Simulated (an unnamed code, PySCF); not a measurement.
BHN, SMILES [B]=N (connectivity only; charge and spin as stated), charge +1, multiplicity 1. Atoms are numbered in the order given.

```xyz
3

B      0.0000     0.0000    -0.8110
N      0.0000     0.0000     0.3879
H      0.0000     0.0000     1.3978
```
Charge +1, spin multiplicity 1.

The structure is a stationary point at ωB97X-D3(BJ)/def2-TZVPD. The multiplicity is an assumed one; other spin states were not compared. The isomer is the one that the SMILES or the coordinates give; other isomers of the formula were not compared.

Two levels are set side by side: PBE-D3(BJ)/def2-TZVPD (unnamed code) and ωB97X-D3(BJ)/def2-TZVPD (PySCF). Each level has its own optimised geometry; the coordinates shown are those of the second. Frequencies come from the Hessian of PySCF at each geometry. Differences are taken from unrounded values.

```csv
quantity,ωB97X-D3(BJ)
mean bond length (Å),1.104
bond B1–N2 (Å),1.199
bond N2–H3 (Å),1.010
highest harmonic wavenumber (cm⁻¹),3689
mean harmonic wavenumber (cm⁻¹),1759
zero-point energy (kcal/mol),10.06
```

**Question.** What does PBE-D3(BJ) give, and how far is it from ωB97X-D3(BJ)? (The exact figures need the calculation; the answer reports its results.)

**Answer.** 
| quantity | PBE-D3(BJ) | PBE-D3(BJ) minus ωB97X-D3(BJ) |
|---|---|---|
| mean bond length (Å) | 1.115 | 0.010 |
| bond B1–N2 (Å) | 1.211 | 0.012 |
| bond N2–H3 (Å) | 1.019 | 0.009 |
| highest harmonic wavenumber (cm⁻¹) | 3568 | -121 |
| mean harmonic wavenumber (cm⁻¹) | 1521 | -238 |
| zero-point energy (kcal/mol) | 8.70 | -1.36 |

GGA bonds tend to be longer and softer than those of functionals with exact exchange. Differences between two approximate levels are no errors against the true value.
